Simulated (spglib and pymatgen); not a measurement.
Space group P6₃/mcm (No. 193); a = b = 8.1895 Å, c = 6.1549 Å, α = β = 90.00°, γ = 120.00°

| atom | site | symmetry | x | y | z |
|---|---|---|---|---|---|
| Lu | 4d | 3.2 | 0.3333 | 0.6667 | 0.0000 |
| Lu | 6g | m2m | 0.2418 | 0.2418 | 0.7500 |
| Si | 6g | m2m | 0.3946 | 0.3946 | 0.2500 |

All Si atoms are moved by 0.15 Å along [100], the rest is kept.

Task: What space group results, and how do the sites split?

Result: Orthorhombic, point group mm2 (order 4, from 24), Pearson symbol oS32. (No energy is implied.) Sites in one of the equivalent settings:

Space group Amm2 (No. 38); a = 6.155 Å, b = 14.185 Å, c = 8.189 Å, α = β = γ = 90.00°

```json
[
 {"atom": "Lu", "site": "8f", "symmetry": "1", "x": "0.2500", "y": "0.3333", "z": "0.0000"},
 {"atom": "Lu", "site": "2a", "symmetry": "mm2", "x": "0.0000", "y": "0.0000", "z": "0.7582"},
 {"atom": "Lu", "site": "2b", "symmetry": "mm2", "x": "0.5000", "y": "0.5000", "z": "0.7418"},
 {"atom": "Lu", "site": "4e", "symmetry": "m..", "x": "0.5000", "y": "0.3791", "z": "0.3791"},
 {"atom": "Lu", "site": "4d", "symmetry": "m..", "x": "0.0000", "y": "0.1209", "z": "0.1209"},
 {"atom": "Si", "site": "2a", "symmetry": "mm2", "x": "0.0000", "y": "0.0000", "z": "0.4129"},
 {"atom": "Si", "site": "2b", "symmetry": "mm2", "x": "0.5000", "y": "0.5000", "z": "0.1237"},
 {"atom": "Si", "site": "4e", "symmetry": "m..", "x": "0.5000", "y": "0.1973", "z": "0.2156"},
 {"atom": "Si", "site": "4d", "symmetry": "m..", "x": "0.0000", "y": "0.3027", "z": "0.3210"}
]
```

Structure: Materials Project mp-11908, relaxed with DFT. (spglib and pymatgen; tolerance 0.01 Å.)
